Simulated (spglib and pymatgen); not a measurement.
Total pair distribution g(r) of the ideal crystal, all pairs weighted alike, broadened by a Gaussian of σ = 0.08 Å:

| r (Å) | g(r) |
|---|---|
| 2.4 | 0.00 |
| 2.5 | 0.02 |
| 2.6 | 0.58 |
| 2.7 | 3.72 |
| 2.8 | 5.27 |
| 2.9 | 1.84 |
| 3.0 | 0.80 |
| 3.1 | 1.13 |
| 3.2 | 0.76 |
| 3.3 | 0.89 |
| 3.4 | 0.73 |
| 3.5 | 1.26 |
| 3.6 | 3.04 |
| 3.7 | 1.66 |
| 3.8 | 0.19 |
| 3.9 | 0.00 |
| 4.0 | 0.00 |
| 4.1 | 0.00 |
| 4.2 | 0.03 |
| 4.3 | 0.35 |
| 4.4 | 1.26 |
| 4.5 | 1.52 |
| 4.6 | 0.84 |
| 4.7 | 0.78 |
| 4.8 | 1.00 |
| 4.9 | 0.39 |
| 5.0 | 0.29 |
| 5.1 | 1.62 |
| 5.2 | 3.54 |
| 5.3 | 3.12 |
| 5.4 | 1.41 |
| 5.5 | 0.44 |
| 5.6 | 0.10 |
| 5.7 | 0.38 |
| 5.8 | 0.58 |
| 5.9 | 0.22 |
| 6.0 | 0.39 |

**Question.** Which structure gives this pair distribution?
A. SnO, Pmn2₁ (No. 31), a = 3.3550 Å, b = 5.6741 Å, c = 4.2220 Å, α = β = γ = 90.00°
B. Sn7Ir3, Im-3m (No. 229), a = b = c = 9.4369 Å, α = β = γ = 90.00°
C. La7Ir3, P6₃mc (No. 186), a = b = 10.2837 Å, c = 6.4799 Å, α = β = 90.00°, γ = 120.00°
D. Cu6Sn5, C2/c (No. 15), a = 10.9580 Å, b = 7.2986 Å, c = 9.8370 Å, α = γ = 90.00°, β = 98.76°

**Answer.** B, Sn7Ir3, Im-3m (No. 229), a = b = c = 9.4369 Å, α = β = γ = 90.00°

Other candidates: La7Ir3, DFT-relaxed, Materials Project mp-1105837; Cu6Sn5, DFT-relaxed, Materials Project mp-1233; SnO, DFT-relaxed, Materials Project mp-545552.

Coordinates from mp-22040 of the Materials Project (computed, not measured). Analysis: spglib and pymatgen, 0.01 Å.
